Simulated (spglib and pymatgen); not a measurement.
Space group Imma (No. 74); a = 7.201 Å, b = 9.789 Å, c = 5.629 Å, α = 90.00°, β = 90.00°, γ = 90.00°

```csv
atom,site,symmetry,x,y,z
Pr,4e,mm2,0.0000,0.2500,0.2784
Si,8h,m..,0.0000,0.5790,0.2024
Ir,4d,.2/m.,0.2500,0.2500,0.7500
Ir,8f,2..,0.2798,0.0000,0.0000
```

Task: Do the factor-group analysis of the Γ-point phonons.

Result: Point group mmm, 12 atoms in the primitive cell, 36 modes. Γ = 4Ag + 3B1g + 4B2g + 4B3g + 3Au + 7B1u + 6B2u + 5B3u. Acoustic: B1u + B2u + B3u. IR active: 6B1u + 5B2u + 4B3u. Raman active: 4Ag + 3B1g + 4B2g + 4B3g. Silent: 3Au. (Labels as in phonopy's character tables, standard setting.)

Task: Can this crystal be polar, piezoelectric or chiral, and how many independent tensor components has it?

Result: 
| Property | Value |
|---|---|
| Point group | mmm |
| Centre of inversion | yes |
| Chiral (Sohncke) group | no |
| Spontaneous polarisation | forbidden |
| Dielectric tensor | 3 independent; non-zero ε11, ε22, ε33 |
| Piezoelectric tensor | all zero |
| Elastic tensor | 9 independent; non-zero C11, C12, C13, C22, C23, C33, C44, C55, C66 |

(Cartesian frame: a along x, b in the xy plane; Voigt indices.)

Structure: Materials Project mp-1209310, relaxed with DFT. (spglib and pymatgen; tolerance 0.01 Å.)
